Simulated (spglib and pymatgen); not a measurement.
Space group I4/mcm (No. 140); a = 5.891 Å, b = 5.891 Å, c = 10.771 Å, α = 90.00°, β = 90.00°, γ = 90.00°

```tsv
atom	site	symmetry	x	y	z
Pd	4d	m.mm	0.0000	0.5000	0.0000
Pb	4a	422	0.0000	0.0000	0.2500
F	16l	..m	0.1687	0.3313	0.1305
```

Question: Treat the ions as point charges Pd +2, Pb +2, F -1: what are the Madelung potentials and the lattice sum per formula unit?

Answer: Ewald energy -60.71 eV per PdPbF4 (-5858 kJ/mol). Potentials: Pd (4d) -20.66 V, Pb (4a) -18.54 V, F (16l) 10.75 V (zero of potential: the cell average). This is the point-charge term alone, without repulsion, polarisation or covalency.

Structure: Materials Project mp-20805, relaxed with DFT. (spglib and pymatgen; tolerance 0.01 Å.)
